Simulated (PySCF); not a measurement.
Gas-phase reaction: InBr3 + 2 InH = 3 InBr + 2 H

Computed with PySCF and rigid-rotor harmonic-oscillator thermochemistry at 1 bar. † marks an energy on the PBE0/def2-TZVP geometry and frequencies. MP2 and CCSD(T) freeze the core. Open shells (unrestricted): H (multiplicity 2); the rest are closed-shell singlets. In: scalar-relativistic def2 core potential, no spin-orbit coupling. Br: all electrons, no relativistic terms. InH: computed as isolated molecules; such fragments, hydroxides, amides, oligomers or adducts are transient or little studied in the gas. MP2 isn't extrapolated to the basis-set limit. CCSD(T) isn't extrapolated to the basis-set limit.

| level | ΔH°(298 K), kJ |
|---|---|
| CCSD(T)/def2-TZVPP† | ? |
| HF/def2-TZVP† | 90 |
| M06-2X/def2-TZVP† | ? |
| MP2/def2-SVP† | ? |
| MP2/def2-TZVPP† | 141 |
| PBE0/def2-QZVP† | ? |
| PBE0/def2-SVP† | 151 |
| LDA/def2-TZVP† | 205 |
| ωB97M-V/def2-TZVP† | 188 |
| ωB97X-V/def2-TZVP† | 192 |

Question: What belongs in the gaps?

Answer: 
- CCSD(T)/def2-TZVPP†, ΔH°(298 K), kJ: 186
- M06-2X/def2-TZVP†, ΔH°(298 K), kJ: 167
- MP2/def2-SVP†, ΔH°(298 K), kJ: 160
- PBE0/def2-QZVP†, ΔH°(298 K), kJ: 159
